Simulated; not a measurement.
CH5AlGe, SMILES `[CH3][Ge][AlH2]` (singlet; the order of the spin states depends on the level) (charge 0, multiplicity 1). This singlet lies 0.13 eV below the relaxed triplet at the level frozen-core CCSD(T)/cc-pVTZ // B3LYP-D3(BJ)/def2-TZVP; other levels give the other order.

Z-matrix (Å, degrees):
```
C
H 1 1.0889
H 1 1.0925 2 109.15
H 1 1.0943 2 108.75 3 116.40
Ge 1 2.0299 2 110.35 4 120.05
Al 5 2.5672 1 95.71 2 176.77
H 6 1.5953 5 121.93 1 91.68
H 6 1.5954 7 116.25 5 -175.60
```
Charge 0, multiplicity 1.

The restricted HF start is unstable towards unrestricted orbitals.

**Question.** Give the natural occupations of the active orbitals, the CASSCF energy and the corrected energy for frozen-core fic-MRCISD+Q@CASSCF(2e,2o)/cc-pVTZ // B3LYP-D3(BJ)/def2-TZVP.

**Answer.** 
natural occupations: 1.93, 0.07
CASSCF energy: -2358.0919 Ha
corrected energy: -2358.5487 Ha
weight of the reference: 0.872
